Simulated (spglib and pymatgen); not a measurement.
```
CELL_PARAMETERS angstrom
      5.34055    -3.48048     0.00000
      5.34055     3.48048     0.00000
     -1.29024     0.00000     8.06038
ATOMIC_POSITIONS crystal
  Cs 0.00472 0.00472 0.00807
  Cs 0.99713 0.99713 0.49861
  Cs 0.66033 0.66033 0.14909
  Cs 0.32971 0.32971 0.84733
  Sb 0.65129 0.65129 0.67643
  Sb 0.35566 0.35566 0.33546
  O  0.79868 0.37192 0.78479
  O  0.37192 0.79868 0.78479
  O  0.16404 0.58878 0.19268
  O  0.58878 0.16404 0.19268
  O  0.53464 0.53464 0.45879
```

Write the same structure as an XYZ file.


```xyz
11
Lattice="5.3406 -3.4805 0.0000 5.3406 3.4805 0.0000 -1.2902 0.0000 8.0604" Properties=species:S:1:pos:R:3 pbc="T T T"
Cs     0.0400     0.0000     0.0650
Cs    10.0071     0.0000     4.0190
Cs     6.8607     0.0000     1.2017
Cs     2.4284     0.0000     6.8298
Sb     6.0837     0.0000     5.4523
Sb     3.3660     0.0000     2.7039
O      5.2391    -1.4853     6.3257
O      5.2391     1.4853     6.3257
O      3.7719     1.4783     1.5531
O      3.7719    -1.4783     1.5531
O      5.1186     0.0000     3.6980
```

Coordinates from mp-553374 of the Materials Project (computed, not measured). Worked out with spglib and pymatgen to 0.01 Å.
